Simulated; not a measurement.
System: sum formula BNH, charge 1, multiplicity 1. 
Coordinates optimised at B3LYP-D3(BJ)/def2-TZVP:
```
N
B 1 1.1994
H 1 1.0104 2 180.00
```
Charge +1, spin multiplicity 1.

Basis-set convergence of Hartree-Fock and CCSD(T) correlation energies (hartree) with the program. Cores are frozen in the correlated levels unless marked. No spin-orbit coupling. No relativistic terms.

The Hartree-Fock reference is unstable (checked in the largest basis), which strains HF and MP2. 

```
basis        functions      E(HF)  E(corr, CCSD(T))  rough core time
-----------  ---------  ---------  ----------------  ---------------
aug-cc-pVDZ         55  -79.22777          -0.25053       under 20 s
aug-cc-pVTZ        115  -79.24653          -0.29479       under 20 s
aug-cc-pVQZ        206  -79.25200          -0.30912             40 s
```

Extrapolating the two largest sets (X = 3 and 4) as X^-3: E(corr) = (64·(-0.30912) - 27·(-0.29479))/37 = -0.3196 Eh, an estimate of the basis-set limit. The largest set recovers 96.7 % of it, the smallest 78.4 %.
